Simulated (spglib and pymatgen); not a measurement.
Space group P-3m1 (No. 164); a = 9.4269 Å, b = 9.4269 Å, c = 4.5479 Å, α = 90.00°, β = 90.00°, γ = 120.00°

```csv
atom,site,symmetry,x,y,z
Na,6g,.2.,0.0000,0.3423,0.0000
Ti,2d,3m.,0.6667,0.3333,0.4970
Ti,1a,-3m.,0.0000,0.0000,0.0000
F,6i,.m.,0.1432,0.5716,0.2675
F,6i,.m.,0.4772,0.2386,0.2628
F,6i,.m.,0.0971,0.1942,0.2215
```

Q: Describe the stacking of atomic layers parallel to (001) and the surface mesh of an ideal cut.

A: Surface mesh 9.427 Å × 9.427 Å, angle 120.0°, area 76.96 Å². The stacking repeats (up to a lateral shift) every 4.548 Å. Layers (atoms within 0.1 Å grouped), per mesh:

```json
[
 {"layer": "1", "height (Å)": "0.01", "atoms": "F6", "formal charge": "-6", "gap to next (Å)": "0.20"},
 {"layer": "2", "height (Å)": "0.21", "atoms": "F3", "formal charge": "-3", "gap to next (Å)": "1.01"},
 {"layer": "3", "height (Å)": "1.22", "atoms": "Na6 Ti", "formal charge": "+10", "gap to next (Å)": "1.01"},
 {"layer": "4", "height (Å)": "2.22", "atoms": "F3", "formal charge": "-3", "gap to next (Å)": "0.20"},
 {"layer": "5", "height (Å)": "2.42", "atoms": "F6", "formal charge": "-6", "gap to next (Å)": "1.07"},
 {"layer": "6", "height (Å)": "3.49", "atoms": "Ti2", "formal charge": "+8", "gap to next (Å)": "1.07"}
]
```

With formal charges Na +1, Ti +4, F -1: every repeat unit of whole layers carries a dipole, Tasker type III (polar); the ideal cut needs charge compensation.

Coordinates from mp-18075 of the Materials Project (computed, not measured). By spglib and pymatgen, symprec 0.01 Å.
